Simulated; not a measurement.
CH5BGe, SMILES `[BH2][Ge][CH3]` (lower singlet) (charge 0, multiplicity 1). This singlet lies 0.37 eV below the relaxed triplet at the level frozen-core CCSD(T)/cc-pVTZ // B3LYP-D3(BJ)/def2-TZVP.

The numbers are results of B3LYP/cc-pVTZ // B3LYP-D3(BJ)/def2-TZVP, not measurements.

Input for the program:
```yaml
crystal:
  periodic: [false, false, false]
  atoms:
    - { symbol: B, position_ang: [1.652228, 0.378219, -0.214725] }
    - { symbol: Ge, position_ang: [0.416984, -0.365264, 1.234335] }
    - { symbol: C, position_ang: [-1.32797, -0.311917, 0.213923] }
    - { symbol: H, position_ang: [2.265481, -0.344591, -0.946034] }
    - { symbol: H, position_ang: [1.928146, 1.542225, -0.263755] }
    - { symbol: H, position_ang: [-1.539405, 0.707165, -0.116302] }
    - { symbol: H, position_ang: [-2.143906, -0.669386, 0.837913] }
    - { symbol: H, position_ang: [-1.251559, -0.93645, -0.678897] }
basis:
  gaussian: { orbitals: cc-pVTZ }
hamiltonian:
  xc: b3lyp
```

Output:

```
Functional definition: B3LYP
1090 factors; their error is unknown
mean field evaluation 1: about -58305.9191 eV, gradient 5.9e1 eV
mean field evaluation 2: about -58297.2668 eV, gradient 7.6e1 eV
mean field evaluation 4: about -58314.1595 eV, gradient 4.5e0 eV
mean field evaluation 8: about -58314.2318 eV, gradient 7.3e-2 eV
mean field evaluation 16: about -58314.3860 eV, gradient 7.7e-5 eV
mean field -58314.38603032 eV, -2143.0141597038 hartree, gradient 7.7e-5 eV, S^2 0.000000; 0 other end points of the search recorded, 0 dependent functions left out
reference -58314.38627788 eV, -2143.0141688016 hartree; 24, 24 occupied and 149, 149 virtual orbitals, 1090 factors
Total energy: -58314.38627788 eV, -2143.0141688016 hartree
```
